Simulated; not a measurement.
CH5GeN, SMILES `[CH3][Ge][NH2]` (lower singlet) (charge 0, multiplicity 1). This singlet lies 1.95 eV below the relaxed triplet at the level frozen-core CCSD(T)/cc-pVTZ // B3LYP-D3(BJ)/def2-TZVP.

Cartesian coordinates (Å):
SMILES: [CH3][Ge][NH2]
```xyz
8

C     -1.2330     0.1135    -0.2071
Ge     0.2948    -1.1030    -0.7222
N      1.5642    -0.1948     0.2383
H     -2.1538    -0.1623    -0.7215
H     -0.9939     1.1521    -0.4504
H     -1.4075     0.0488     0.8707
H      1.4002     0.6333     0.7938
H      2.5288    -0.4877     0.2649
```
Charge 0, spin multiplicity 1.

Task: Give the natural occupations of the active orbitals, the CASSCF energy and the corrected energy for frozen-core fic-MRCISD+Q@CASSCF(6e,6o)/cc-pVTZ // B3LYP-D3(BJ)/def2-TZVP.

Result: 
The natural occupations is 1.98, 1.98, 1.97, 0.03, 0.02, 0.02 and the CASSCF energy comes out as -2170.7522 Ha. The corrected energy is -2171.2837 Ha. The weight of the reference is 0.879.
